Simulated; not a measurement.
Related cells compared by their Bader charge of Cu.

Cell A: a slab of composition Ta32CuS64, 97 atoms, hexagonal cell of 13.26 Å (152.3 Å²), symmetry P-3m1 within 0.02 Å, 9.3 Å thick under 16 Å of vacuum, in-plane vectors held at the given values, so it may be strained; planes from bottom to top: S16 | Ta16 | S16 | Cu | S16 | Ta16 | S16; a model cell; partly filled levels (a metallic host or states in the gap) with PBE; spin state with PBE: no moments, k-point mesh 2×2×1.
```yaml
crystal:
  lattice:
    - [13.26000, 0.00000, 0.00000]
    - [-6.63000, 11.48350, 0.00000]
    - [0.00000, 0.00000, 25.21000]
  atoms:
    - { symbol: Ta, position: [0.16742, 0.08209, 0.38023] }
    - { symbol: S, position: [0.08291, 0.16528, 0.31816] }
    - { symbol: S, position: [0.08391, 0.16633, 0.44189] }
    - { symbol: Ta, position: [0.08209, 0.16742, 0.61977] }
    - { symbol: S, position: [0.16633, 0.08391, 0.55811] }
    - { symbol: S, position: [0.16528, 0.08291, 0.68184] }
    - { symbol: Ta, position: [0.16336, 0.33168, 0.37987] }
    - { symbol: S, position: [0.08291, 0.41763, 0.31816] }
    - { symbol: S, position: [0.08391, 0.41757, 0.44189] }
    - { symbol: Ta, position: [0.08209, 0.41467, 0.61977] }
    - { symbol: S, position: [0.16898, 0.33449, 0.55810] }
    - { symbol: S, position: [0.16381, 0.33190, 0.68369] }
    - { symbol: Ta, position: [0.16742, 0.58533, 0.38023] }
    - { symbol: S, position: [0.08363, 0.66725, 0.31787] }
    - { symbol: S, position: [0.08318, 0.66635, 0.44263] }
    - { symbol: Ta, position: [0.08409, 0.66818, 0.61945] }
    - { symbol: S, position: [0.16633, 0.58243, 0.55811] }
    - { symbol: S, position: [0.16528, 0.58237, 0.68184] }
    - { symbol: Ta, position: [0.16667, 0.83333, 0.38071] }
    - { symbol: S, position: [0.08363, 0.91637, 0.31787] }
    - { symbol: S, position: [0.08318, 0.91682, 0.44263] }
    - { symbol: Ta, position: [0.08409, 0.91591, 0.61945] }
    - { symbol: S, position: [0.16667, 0.83333, 0.55721] }
    - { symbol: S, position: [0.16667, 0.83333, 0.68220] }
    - { symbol: Ta, position: [0.41467, 0.08209, 0.38023] }
    - { symbol: S, position: [0.33190, 0.16381, 0.31631] }
    - { symbol: S, position: [0.33449, 0.16898, 0.44190] }
    - { symbol: Ta, position: [0.33168, 0.16336, 0.62013] }
    - { symbol: S, position: [0.41757, 0.08391, 0.55811] }
    - { symbol: S, position: [0.41763, 0.08291, 0.68184] }
    - { symbol: Ta, position: [0.41459, 0.32917, 0.37712] }
    - { symbol: S, position: [0.33150, 0.41575, 0.31699] }
    - { symbol: S, position: [0.33565, 0.41783, 0.43948] }
    - { symbol: Ta, position: [0.32917, 0.41459, 0.62288] }
    - { symbol: S, position: [0.41783, 0.33565, 0.56052] }
    - { symbol: S, position: [0.41575, 0.33150, 0.68301] }
    - { symbol: Ta, position: [0.41459, 0.58541, 0.37712] }
    - { symbol: S, position: [0.33190, 0.66810, 0.31631] }
    - { symbol: S, position: [0.33449, 0.66551, 0.44190] }
    - { symbol: Ta, position: [0.33168, 0.66832, 0.62013] }
    - { symbol: S, position: [0.41783, 0.58217, 0.56052] }
    - { symbol: S, position: [0.41575, 0.58425, 0.68301] }
    - { symbol: Ta, position: [0.41467, 0.83258, 0.38023] }
    - { symbol: S, position: [0.33275, 0.91637, 0.31787] }
    - { symbol: S, position: [0.33365, 0.91682, 0.44263] }
    - { symbol: Ta, position: [0.33182, 0.91591, 0.61945] }
    - { symbol: S, position: [0.41757, 0.83367, 0.55811] }
    - { symbol: S, position: [0.41763, 0.83472, 0.68184] }
    - { symbol: Ta, position: [0.66818, 0.08409, 0.38055] }
    - { symbol: S, position: [0.58237, 0.16528, 0.31816] }
    - { symbol: S, position: [0.58243, 0.16633, 0.44189] }
    - { symbol: Ta, position: [0.58533, 0.16742, 0.61977] }
    - { symbol: S, position: [0.66635, 0.08318, 0.55737] }
    - { symbol: S, position: [0.66725, 0.08363, 0.68213] }
    - { symbol: Ta, position: [0.66832, 0.33168, 0.37987] }
    - { symbol: S, position: [0.58425, 0.41575, 0.31699] }
    - { symbol: S, position: [0.58217, 0.41783, 0.43948] }
    - { symbol: Ta, position: [0.58541, 0.41459, 0.62288] }
    - { symbol: S, position: [0.66551, 0.33449, 0.55810] }
    - { symbol: S, position: [0.66810, 0.33190, 0.68369] }
    - { symbol: Ta, position: [0.67083, 0.58541, 0.37712] }
    - { symbol: S, position: [0.58425, 0.66850, 0.31699] }
    - { symbol: S, position: [0.58217, 0.66435, 0.43948] }
    - { symbol: Ta, position: [0.58541, 0.67083, 0.62288] }
    - { symbol: S, position: [0.66435, 0.58217, 0.56052] }
    - { symbol: S, position: [0.66850, 0.58425, 0.68301] }
    - { symbol: Ta, position: [0.66832, 0.83664, 0.37987] }
    - { symbol: S, position: [0.58237, 0.91709, 0.31816] }
    - { symbol: S, position: [0.58243, 0.91609, 0.44189] }
    - { symbol: Ta, position: [0.58533, 0.91791, 0.61977] }
    - { symbol: S, position: [0.66551, 0.83102, 0.55810] }
    - { symbol: S, position: [0.66810, 0.83619, 0.68369] }
    - { symbol: Ta, position: [0.91591, 0.08409, 0.38055] }
    - { symbol: S, position: [0.83333, 0.16667, 0.31780] }
    - { symbol: S, position: [0.83333, 0.16667, 0.44279] }
    - { symbol: Ta, position: [0.83333, 0.16667, 0.61929] }
    - { symbol: S, position: [0.91682, 0.08318, 0.55737] }
    - { symbol: S, position: [0.91637, 0.08363, 0.68213] }
    - { symbol: Ta, position: [0.91591, 0.33182, 0.38055] }
    - { symbol: S, position: [0.83472, 0.41763, 0.31816] }
    - { symbol: S, position: [0.83367, 0.41757, 0.44189] }
    - { symbol: Ta, position: [0.83258, 0.41467, 0.61977] }
    - { symbol: S, position: [0.91682, 0.33365, 0.55737] }
    - { symbol: S, position: [0.91637, 0.33275, 0.68213] }
    - { symbol: Ta, position: [0.91791, 0.58533, 0.38023] }
    - { symbol: S, position: [0.83619, 0.66810, 0.31631] }
    - { symbol: S, position: [0.83102, 0.66551, 0.44190] }
    - { symbol: Ta, position: [0.83664, 0.66832, 0.62013] }
    - { symbol: S, position: [0.91609, 0.58243, 0.55811] }
    - { symbol: S, position: [0.91709, 0.58237, 0.68184] }
    - { symbol: Ta, position: [0.91791, 0.83258, 0.38023] }
    - { symbol: S, position: [0.83472, 0.91709, 0.31816] }
    - { symbol: S, position: [0.83367, 0.91609, 0.44189] }
    - { symbol: Ta, position: [0.83258, 0.91791, 0.61977] }
    - { symbol: S, position: [0.91609, 0.83367, 0.55811] }
    - { symbol: S, position: [0.91709, 0.83472, 0.68184] }
    - { symbol: Cu, position: [0.50000, 0.50000, 0.50000] }
```

Cell B: a slab of MoS2 (P6₃/mmc) cut along (0001), 97 atoms, hexagonal cell of 12.60 Å (137.4 Å²), symmetry P-3m1 within 0.02 Å, 9.3 Å thick under 16 Å of vacuum, in-plane vectors held at the crystal's; planes from bottom to top: S16 | Mo16 | S16 | Cu | S16 | Mo16 | S16; added, foreign or displaced atoms, within the planes: Cu bound to 6 S at 2.38 Å; partly filled levels (a metallic host or states in the gap) with PBE; spin state with PBE: no moments, k-point mesh 2×2×1.
```xyz
97
Lattice="12.5967 0.0000 0.0000 -6.2983 10.9090 0.0000 0.0000 0.0000 25.0607" Properties=species:S:1:pos:R:3 pbc="T T T"
Mo     1.5722     0.9117     9.4548
S     -0.0036     1.8089     7.8764
S     -0.0029     1.8227    11.0209
Mo     0.0034     1.8174    15.6059
S      1.5800     0.9089    14.0399
S      1.5684     0.9013    17.1844
Mo    -0.0117     3.6296     9.4302
S     -1.5844     4.5469     7.8764
S     -1.5721     4.5406    11.0209
Mo    -1.5736     4.5488    15.6059
S      0.0095     3.6418    14.0457
S     -0.0146     3.6279    17.1857
Mo    -1.5736     6.3602     9.4548
S     -3.1492     7.2767     7.8927
S     -3.1492     7.2657    11.0295
Mo    -3.1492     7.2723    15.6069
S     -1.5721     6.3684    14.0399
S     -1.5844     6.3622    17.1844
Mo    -3.1492     9.0909     9.4662
S     -4.7203     9.9980     7.8927
S     -4.7298    10.0034    11.0295
Mo    -4.7241    10.0001    15.6069
S     -3.1492     9.0909    14.0369
S     -3.1492     9.0909    17.1747
Mo     4.7262     0.9117     9.4548
S      3.1492     1.8013     7.8750
S      3.1492     1.8291    11.0150
Mo     3.1492     1.8046    15.6306
S      4.7184     0.9089    14.0399
S      4.7299     0.9013    17.1844
Mo     3.1492     3.6326     9.4200
S      1.5657     4.5403     7.8560
S      1.5776     4.5472    10.9939
Mo     1.5713     4.5435    15.6407
S      3.1492     3.6398    14.0668
S      3.1492     3.6261    17.2048
Mo     1.5713     6.3655     9.4200
S     -0.0146     7.2811     7.8750
S      0.0095     7.2672    11.0150
Mo    -0.0117     7.2795    15.6306
S      1.5776     6.3619    14.0668
S      1.5657     6.3687    17.2048
Mo     0.0034     9.0917     9.4548
S     -1.5780     9.9980     7.8927
S     -1.5686    10.0034    11.0295
Mo    -1.5743    10.0001    15.6069
S     -0.0029     9.0863    14.0399
S     -0.0036     9.1001    17.1844
Mo     7.8726     0.9089     9.4539
S      6.3020     1.8089     7.8764
S      6.3012     1.8227    11.0209
Mo     6.2949     1.8174    15.6059
S      7.8669     0.9056    14.0312
S      7.8764     0.9111    17.1681
Mo     6.3101     3.6296     9.4302
S      4.7326     4.5403     7.8560
S      4.7207     4.5472    10.9939
Mo     4.7270     4.5435    15.6407
S      6.2888     3.6418    14.0457
S      6.3129     3.6279    17.1857
Mo     4.7270     6.3655     9.4200
S      3.1492     7.2829     7.8560
S      3.1492     7.2692    10.9939
Mo     3.1492     7.2765    15.6407
S      4.7207     6.3619    14.0668
S      4.7326     6.3687    17.2048
Mo     3.1492     9.1044     9.4302
S      1.5684    10.0077     7.8764
S      1.5800    10.0002    11.0209
Mo     1.5722     9.9974    15.6059
S      3.1492     9.0799    14.0457
S      3.1492     9.1077    17.1857
Mo    11.0224     0.9089     9.4539
S      9.4475     1.8182     7.8861
S      9.4475     1.8182    11.0238
Mo     9.4475     1.8182    15.5946
S     11.0281     0.9056    14.0312
S     11.0186     0.9111    17.1681
Mo     9.4475     3.6367     9.4539
S      7.8827     4.5469     7.8764
S      7.8704     4.5406    11.0209
Mo     7.8719     4.5488    15.6059
S      9.4475     3.6433    14.0312
S      9.4475     3.6324    17.1681
Mo     7.8719     6.3602     9.4548
S      6.3129     7.2811     7.8750
S      6.2888     7.2672    11.0150
Mo     6.3101     7.2795    15.6306
S      7.8704     6.3684    14.0399
S      7.8827     6.3622    17.1844
Mo     6.2949     9.0917     9.4548
S      4.7299    10.0077     7.8764
S      4.7184    10.0002    11.0209
Mo     4.7262     9.9974    15.6059
S      6.3012     9.0863    14.0399
S      6.3020     9.1001    17.1844
Cu     3.1492     5.4545    12.5304
```

Plane-wave PAW calculations with the program, its default PAW set, cutoff 420 eV. The structures are at rest with PBE+D3(BJ), within the held lattices; other levels are single points on them. Neutral cells; Fermi-Dirac smearing of at most 0.05 eV in the solids, energies taken to zero width. The lattices are those relaxed with PBE+D3(BJ) or held as stated, so at other levels the solids can be strained. Larger cells are relaxed from a start prepared with the learned potential CHGNet till forces fall under 0.03 eV/Å, which some starts already meet. No structure search was made; lower ones may exist. The runs are scalar-relativistic, without spin-orbit coupling. No Hubbard U is applied. Values are for these cell sizes. A dispersion term ran beside these levels; it doesn't touch the electrons. Electrons of density maxima off the nuclei are shared among the atoms. Mean over the atoms, with the range where they differ; positive means electrons lost.

Question: Predict the Bader charge of Cu (e) of each cell with PBE.

Answer: 
```csv
cell,PBE
A,0.65
B,0.56
```

With PBE the value of A exceeds that of B by 0.09 e.
